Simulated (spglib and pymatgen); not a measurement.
## SmHO₂: one structure

This cell was written in a non-standard basis with a shifted origin.

```xyz
8
Lattice="4.3754 3.7582 0.0000 -1.9660 -3.7582 5.8266 6.3414 3.7582 -5.8266" Properties=species:S:1:pos:R:3 pbc="T T T"
H      8.2190     4.7613    -1.9549
H      1.4090    -0.8761     4.7374
O      1.5027    -0.8761     1.6580
O      2.8400     1.0030     3.9484
O      6.7880     2.8822    -1.1660
O      3.7499     1.0030     1.1244
Sm     1.5432     1.0030     0.2796
Sm     5.6755     2.8822    -3.3237
```

### Question
What is the symmetry of this crystal? Give space group, standard cell and sites.

### Answer
Monoclinic, point group 2/m, Pearson symbol mP8; the primitive cell holds 8 atoms. Sites, in one of the equivalent choices of origin:

Space group P2₁/m (No. 11); a = 4.375 Å, b = 3.758 Å, c = 6.149 Å, α = 90.00°, β = 108.65°, γ = 90.00°

```json
[
 {"atom": "Sm", "site": "2e", "symmetry": "m", "x": "0.3333", "y": "0.7500", "z": "0.1908"},
 {"atom": "H", "site": "2e", "symmetry": "m", "x": "0.0202", "y": "0.2500", "z": "0.4257"},
 {"atom": "O", "site": "2e", "symmetry": "m", "x": "0.2362", "y": "0.2500", "z": "0.9542"},
 {"atom": "O", "site": "2e", "symmetry": "m", "x": "0.2460", "y": "0.2500", "z": "0.4389"}
]
```

Coordinates from mp-1101397 of the Materials Project (computed, not measured). Analysis: spglib and pymatgen, 0.01 Å.
